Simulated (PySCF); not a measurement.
Gas-phase reaction: 2 BH2 + HCl + 3 BCl3 → 5 BHCl2

Method: PySCF energies (xtb for GFN2) plus ideal-gas RRHO corrections (1 bar). † marks an energy on the PBE0/def2-TZVP geometry and frequencies; other levels use their own. MP2 freezes the core. Open shells (unrestricted): BH2 (multiplicity 2); the rest are closed-shell singlets. GFN2 has no spin-polarisation term. MP2 isn't extrapolated to the basis-set limit.

| level | ΔH°(298 K), kJ |
|---|---|
| BLYP/def2-TZVP† | -588 |
| GFN2-xTB | ? |
| MP2/def2-SVP† | -583 |
| PBE0/def2-SVP† | -593 |
| ωB97X-V/def2-TZVP† | ? |

Task: Complete the blanks.

Result: 
- GFN2-xTB, ΔH°(298 K), kJ: -754
- ωB97X-V/def2-TZVP†, ΔH°(298 K), kJ: -598
